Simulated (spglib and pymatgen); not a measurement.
## K4NaCl5 in C2/m

Space group C2/m (No. 12); a = 14.465 Å, b = 4.347 Å, c = 10.695 Å, α = γ = 90.00°, β = 119.59°

```tsv
atom	site	symmetry	x	y	z
K	4i	m	0.3959	0.0000	0.5996
K	4i	m	0.3035	0.5000	0.1930
Na	2a	2/m	0.0000	0.0000	0.0000
Cl	2c	2/m	0.5000	0.5000	0.5000
Cl	4i	m	0.4110	0.0000	0.0913
Cl	4i	m	0.1943	0.0000	0.2839
```

Q: Do the factor-group analysis of the Γ-point phonons.

A: Point group 2/m, 10 atoms in the primitive cell, 30 modes. Γ = 8Ag + 4Bg + 6Au + 12Bu. Acoustic: Au + 2Bu. IR active: 5Au + 10Bu. Raman active: 8Ag + 4Bg. Silent: none. (Labels as in phonopy's character tables, standard setting.)

Coordinates from mp-1223869 of the Materials Project (computed, not measured). Analysis: spglib and pymatgen, 0.01 Å.
